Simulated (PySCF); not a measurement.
H6GaSi2, SMILES `[SiH3][Ga][SiH3]` (charge 0, multiplicity 2)

Level of theory: r2SCAN-D4/def2-TZVP (PySCF 2.14.0).

```yaml
highest_occupied_spin_orbital: -4.75 eV
dipole_moment: 0.31 D
total_energy: -68228.48 eV
cost: about 16 core-minutes (a rough figure)
```

Bonded distances (Å): Si1–Ga2 2.433, Si1–H4 1.492, Si1–H5 1.491, Si1–H6 1.487, Ga2–Si3 2.432, Si3–H7 1.487, Si3–H8 1.491, Si3–H9 1.492. Angles (°): Ga2–Si1–H4 106.7, Ga2–Si1–H5 113.9, Ga2–Si1–H6 112.6, H4–Si1–H5 107.9, H4–Si1–H6 107.6, H5–Si1–H6 107.9, Si1–Ga2–Si3 123.9, Ga2–Si3–H7 112.4, Ga2–Si3–H8 114.4, Ga2–Si3–H9 106.4, H7–Si3–H8 107.9, H7–Si3–H9 107.6, H8–Si3–H9 107.9.
Charge 0, spin multiplicity 2.
